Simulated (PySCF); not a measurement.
Gas-phase reaction: 4 CH3Cl + 3 C4H6 (butadiene) ⇌ CCl4 + 5 C3H6 (propylene)

Computed with PySCF (xtb for GFN2) and rigid-rotor harmonic-oscillator thermochemistry at 1 bar. 'Table' is the NASA 1993 thermochemical table (part measured, part estimated). † marks an energy on the PBE0/def2-TZVP geometry and frequencies; other levels use their own. All species are closed-shell singlets.

GFN2-xTB gives ΔH°(298 K) = -77.8 kJ.

Question: What does PBE0/def2-QZVP† give, and where does the table lie?

Answer: PBE0/def2-QZVP†: 5.4 kJ. Table: 0.6 kJ.
